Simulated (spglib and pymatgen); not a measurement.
Space group I-43d (No. 220); a = b = c = 8.240 Å, α = β = γ = 90.00°

| atom | site | symmetry | x | y | z |
|---|---|---|---|---|---|
| Y | 16c | .3. | 0.0502 | 0.0502 | 0.0502 |
| C | 24d | 2.. | 0.0000 | 0.2500 | 0.2942 |

Question: Which lines does a powder of this crystal give with Cu Kα radiation (λ = 1.54184 Å)?

Answer: Simulated powder pattern, Cu Kα, λ = 1.54184 Å (kinematic, ideal powder, no thermal factors, no anomalous dispersion; the 30 strongest lines at most, above 1 %, up to 2θ = 90°):

| 2θ (°) | I/Imax (%) | hkl |
|---|---|---|
| 26.50 | 33 | (211) |
| 30.69 | 89 | (220) |
| 34.42 | 100 | (310) |
| 40.98 | 53 | (321) |
| 43.95 | 8.8 | (400) |
| 52.06 | 27 | (332) |
| 54.56 | 14 | (422) |
| 56.99 | 60 | (431)+(510) |
| 61.65 | 24 | (521) |
| 66.12 | 5.5 | (530) |
| 70.44 | 9.8 | (532)+(611) |
| 72.56 | 3.7 | (620) |
| 74.65 | 18 | (541) |
| 78.77 | 7.3 | (631) |
| 80.81 | 8.0 | (444) |
| 82.84 | 8.8 | (543)+(710) |
| 86.87 | 20 | (721)+(633) |
| 88.87 | 15 | (642) |

Coordinates from mp-1695 of the Materials Project (computed, not measured). (spglib and pymatgen; tolerance 0.01 Å.)
